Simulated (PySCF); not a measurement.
Method: PBE0-D3(BJ)/def2-TZVP run with PySCF. Gas-phase values, no solvent. One relaxed conformer stands for a flexible species; it need not be the lowest. 

Reference species (SMILES): `[CH]Cl` (triplet; the order of the spin states depends on the level) (neutral, multiplicity 3).

highest occupied spin orbital: -6.41 eV

Changed species: `[CH]S` (excited triplet; H–C–S–H torsion 98°) (X = mercapto, multiplicity 3; the reference has X = chloro, multiplicity 3).

Problem. Predict the effect on the highest occupied spin orbital.

Solution. the highest occupied spin orbital rises by 0.06 eV, to -6.35 eV.
